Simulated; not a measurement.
Unnamed-code run on Os (Im-3m, 1 atom in the cell): self-consistent single point

Method: PBE (plane waves, PAW; the unnamed code).

Input:

Input for the unnamed code:
```yaml
# Os
crystal:
  lattice:
    - [-1.520634, 1.520634, 1.520634]
    - [1.520634, -1.520634, 1.520634]
    - [1.520634, 1.520634, -1.520634]
  atoms:
    - { symbol: Os, position: [0.000000, 0.000000, 0.000000] }
kpoints:
  mp_grid:
    grid: [10, 10, 10]
    shift: [0.5, 0.5, 0.5]
hamiltonian:
  xc: pbe
  pseudopotentials:
    kind: paw
scf:
  occupations:
    method: cold
    width: 0.05
output:
  forces: true
  eigenvalues: true
  stress: true
```

Output, abridged:

```
WARN basis.ecutwfc = 420 eV, the default
WARN dft: RAYON_NUM_THREADS=1 ignored (pool sized by the plan → 1); use --threads N
Pseudopotentials: kind: paw
Pseudopotential: Os, paw, valence charge 16
Crystal: 1 atoms, lattice volume = 14.065 Å³
Basis set: ecut = 420 eV, 249 PW (Γ), exchange–correlation on 36×36×36 points (8 copies of the dense FFT grid, shifted against one another)
Bands: 12, of which v1, the nominal top of the filled ones, is band 8 counted from 1 (7 counted from 0)
Symmetry: 48 space group operations
Space group: Im-3m (ITA 229), of the structure as read, at distance tolerance 2.4e-5 Å
k-points: 44 of 1000
Initial density: superposition of atomic densities (neutral atoms: chi_scale 0, normalization atom), corrected by the library's trained network
Initial wavefunctions: pseudopotential atomic-orbital guess
Eigensolver: davidson
Functional: x = pbe(κ = 0.804, μ = 0.2195149727645171), c = pbe(β = 0.06672455060314922)
SCF iter   1: F=—  HF=-11383.610458 eV  |F-HF|=—  |Δ(HF+E_count)|=         —  Δρ=6.74e-3  dr2=3.06e-3  ethr=1.77e-3  ⟨swp⟩=5.0  Hψ=2657  notcnv=0
all-band conjugate gradients solve this SCF's bands
preconditioner: auto → none
SCF iter   2: F=—  HF=-11383.609679 eV  |F-HF|=—  |Δ(HF+E_count)|=   7.79e-4  S|Δr|=    0.00e0  Δρ=2.91e-3  dr2=2.18e-4  ethr=1.91e-5  ⟨swp⟩=2.5  Hψ=1120  notcnv=0
SCF iter   3: F=—  HF=-11383.609881 eV  |F-HF|=—  |Δ(HF+E_count)|=   2.02e-4  S|Δr|=    0.00e0  Δρ=1.09e-3  dr2=2.87e-5  ethr=1.36e-6  ⟨swp⟩=1.0  Hψ=519  notcnv=0
SCF iter   4: F=—  HF=-11383.609922 eV  |F-HF|=—  |Δ(HF+E_count)|=   4.13e-5  S|Δr|=    0.00e0  Δρ=4.80e-5  dr2=6.71e-8  ethr=6.25e-10  ⟨swp⟩=4.1  Hψ=2431  notcnv=0
SCF iter   5: F=-11383.609923 eV  HF=-11383.609923 eV  |F-HF|=4.93e-10  |Δ(HF+E_count)|=   9.40e-8  S|Δr|=    0.00e0  Δρ=3.12e-6  dr2=9.34e-10  ethr=4.19e-10  ⟨swp⟩=2.2  Hψ=1762  notcnv=0
SCF 1 converged in 5 iterations: F = -11383.609923 eV  dr2 = 9.34e-10
SCF converged after 5 iterations
Stability not checked (fill_not_monotonic)
Free energy (F): -11383.609923 eV
Harris-Foulkes:  -11383.609923 eV  (|F-HF|=4.93e-10)
Internal energy: -11383.609277 eV  (E = F + TS)
E sigma→0 (E₀):  -11383.609707 eV
Entropy (-TS):   -0.000645 eV (-0.645 meV/atom)
Fermi energy:    26.125712 eV
--- Per-component energies (eV) ---
  E_band       = -64.889159
  E_kinetic    = 564.255012
  E_local      = -789.946663  (includes V_loc(G=0)·N_el)
  E_nonlocal   = -1.577339
  E_hartree    = 328.406578
  E_xc         = -267.085492
  E_vxc        = -284.552281  (∫ρ·V_xc dr)
  E_paw        = -9012.110868  (= ΣΔE_a)
  E_vpaw       = -209.880056  (= ΣTr[D̂ρ^β])
  E_aug_tail   = -0.000074  (compensation charges beyond the density's cutoff)
  E_ewald      = -2205.550432
  E_smearing   = -0.000645  (= −TS)
  E_closure    = 0.000000  (closes the sum)
  Σ components = -11383.609923   (vs F -11383.609923, Δ=0.00e0)
--- Forces (eV/Å), atoms counted from 1 ---
  atom   1  Os     0.00000000    -0.00000000     0.00000000
  max |Σ_I F_I| component: 2.55e-31 eV/Å
--- Stress (GPa, compression-positive) ---
       19.461836      -0.000000      -0.000000
        0.000000      19.461836      -0.000000
        0.000000       0.000000      19.461836
  P = ⅓ Tr σ = 19.4618 GPa (194.618 kbar)
  The stress holds the Pulay correction. Without it, at fixed plane waves, as pw.x and ABINIT print it: P = 19.3691 GPa
--- Band table (eV; the first three rows and the last of 44) ---
  k-point 0: bands = ["-60.5776", "-19.6733", "-19.5183", "-19.5183", "15.6816", "22.3616", "22.3616", "23.4731", "25.8735", "25.8735", "41.8834", "42.5546"]
  k-point 1: bands = ["-60.5518", "-19.9368", "-19.6083", "-19.5209", "16.9292", "21.7347", "22.0647", "24.9339", "25.5349", "26.1045", "42.1788", "43.1620"]
  k-point 2: bands = ["-60.5198", "-20.2363", "-19.7346", "-19.5241", "18.1760", "21.0962", "22.2709", "25.6811", "26.3792", "27.0350", "40.5995", "40.6090"]
  k-point 43: bands = ["-60.4065", "-20.2706", "-20.2525", "-20.2525", "18.6108", "18.6793", "27.9917", "27.9917", "28.4809", "33.0994", "35.0099", "35.0099"]
```

The run converged in 5 iterations.

The starting cell was generated: these elements placed on a structure prototype, without a prior relaxation; it need not be a known phase or ordering of this composition. Spin-orbit coupling is off. Spin polarisation is off. With a pressure of about 19 GPa the cell is away from its equilibrium volume at this level. The unnamed code's pressure includes its estimate of the finite-basis (Pulay) stress.
